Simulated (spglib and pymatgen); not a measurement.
Co$_{2}$W$_{4}$C: one structure

Space group Fd-3m, origin choice 1 (No. 227); a = 11.3319 Å, b = 11.3319 Å, c = 11.3319 Å, α = 90.00°, β = 90.00°, γ = 90.00°

| atom | site | symmetry | x | y | z |
|---|---|---|---|---|---|
| Co | 32e | .3m | 0.4185 | 0.4185 | 0.4185 |
| W | 16d | .-3m | 0.6250 | 0.6250 | 0.6250 |
| W | 48f | 2.mm | 0.0000 | 0.0000 | 0.1883 |
| C | 16c | .-3m | 0.1250 | 0.1250 | 0.1250 |

Question: List the spots of the zero-order Laue zone for the beam along [110].

Answer: one of each Friedel pair, out to 0.53 1/Å (kinematic intensities, thin crystal, no double diffraction; above 0.5 % of the strongest):

| hkl | g (1/Å) | d (Å) | I (%) |
|---|---|---|---|
| 2 -2 0 | 0.250 | 4.006 | 0.8 |
| 2 -2 2 | 0.306 | 3.271 | 11 |
| 2 -2 -2 | 0.306 | 3.271 | 11 |
| 004 | 0.353 | 2.833 | 3.0 |
| 3 -3 1 | 0.385 | 2.600 | 28 |
| 3 -3 -1 | 0.385 | 2.600 | 28 |
| 2 -2 4 | 0.432 | 2.313 | 49 |
| 2 -2 -4 | 0.432 | 2.313 | 49 |
| 3 -3 3 | 0.459 | 2.181 | 98 |
| 3 -3 -3 | 0.459 | 2.181 | 98 |
| 1 -1 5 | 0.459 | 2.181 | 88 |
| 1 -1 -5 | 0.459 | 2.181 | 88 |
| 4 -4 0 | 0.499 | 2.003 | 100 |
| 4 -4 2 | 0.529 | 1.889 | 7.0 |
| 4 -4 -2 | 0.529 | 1.889 | 7.0 |

Coordinates from mp-640163 of the Materials Project (computed, not measured). (spglib and pymatgen; tolerance 0.01 Å.)
